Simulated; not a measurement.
H$_{2}$Cl$_{2}$NTi (SMILES [NH2][Ti]([Cl])[Cl]), doublet, at a GFN2-xTB geometry (such geometries of metal compounds can be far from the true shape) (the multiplicity is a formal guess); PBE0/cc-pVDZ.

Input for the program:
Input for the program:
```yaml
crystal:
  periodic: [false, false, false]
  atoms:
    - {symbol: Ti, position_ang: [0.25327371, -0.08235133, 0.18967728]}
    - {symbol: Cl, position_ang: [-1.19032260, -1.49863929, -0.46810774]}
    - {symbol: Cl, position_ang: [-0.07407923, 1.90975647, -0.47880577]}
    - {symbol: N, position_ang: [1.66559035, -0.54156265, 1.24736453]}
    - {symbol: H, position_ang: [2.38841877, 0.09029330, 1.59407986]}
    - {symbol: H, position_ang: [1.87525834, -1.47661754, 1.59899797]}
basis:
  gaussian:
    orbitals: cc-pVDZ
hamiltonian:
  xc: pbe0
magnetization: {spin_polarized: true, initial_magnetization: 1}
```

Predict the main parts of the log of this run.


```
Functional definition: PBE0
1076 factors; integrals over basis functions are off by at most 1.3e-3 eV
mean field evaluation 1: about -49666.8736 eV, gradient 3.8e1 eV
mean field evaluation 2: about -49653.9604 eV, gradient 6.3e1 eV
mean field evaluation 4: about -49672.4538 eV, gradient 8.4e0 eV
mean field evaluation 8: about -49672.8635 eV, gradient 4.0e-1 eV
mean field evaluation 16: about -49672.8653 eV, gradient 1.1e-3 eV
mean field evaluation 32: about -49672.2126 eV, gradient 3.9e0 eV
mean field -49672.86529463 eV, -1825.4441301004 hartree, gradient 5.3e-6 eV, S^2 0.756069; 3 other end points of the search recorded, 0 dependent functions left out
reference -49672.86535008 eV, -1825.4441321380 hartree; 33, 32 occupied and 70, 71 virtual orbitals, 1076 factors
Total energy: -49672.86535008 eV, -1825.4441321380 hartree
```
